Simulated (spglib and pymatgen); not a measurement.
Space group I4/m (No. 87); a = b = 6.486 Å, c = 4.076 Å, α = β = γ = 90.00°

```csv
atom,site,symmetry,x,y,z
Cr,2a,4/m..,0.0000,0.0000,0.0000
Au,8h,m..,0.3976,0.2032,0.0000
```

### Question
Can this crystal be polar, piezoelectric or chiral, and how many independent tensor components has it?

### Answer
```
Quantity                                                                                          Value
------------------------  -----------------------------------------------------------------------------
Point group                                                                                         4/m
Centre of inversion                                                                                 yes
Chiral (Sohncke) group                                                                               no
Spontaneous polarisation                                                                      forbidden
Dielectric tensor                                                 2 independent; non-zero ε11, ε22, ε33
Piezoelectric tensor                                                                           all zero
Elastic tensor            7 independent; non-zero C11, C12, C13, C16, C22, C23, C26, C33, C44, C55, C66
```

(Cartesian frame: a along x, b in the xy plane; Voigt indices.)

Coordinates from mp-1070789 of the Materials Project (computed, not measured). By spglib and pymatgen, symprec 0.01 Å.
